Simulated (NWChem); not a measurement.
```tsv
	SMILES	formula	geometry optimised at
A	[OH][Sc]([OH])[F]	ScH2O2F	PBE0/def2-SVP
B	[CH3][In]([NH2])[OH]	CH6InNO	PBE0/def2-SVP
C	[NH2][Ga]([OH])[CH3]	CH6GaNO	PBE0/def2-SVP
D	[CH3][Al]([NH2])[OH]	CH6AlNO	PBE0/def2-SVP
```

Rank by vertical ionisation energy (ΔSCF), lowest first, as NWChem gives it at PBE/def2-SVP; def2 core potentials past Kr. Flexible species stand in one conformer each, which need not be the lowest.

B (8.51 eV), C (8.89 eV), D (9.14 eV), A (10.12 eV)
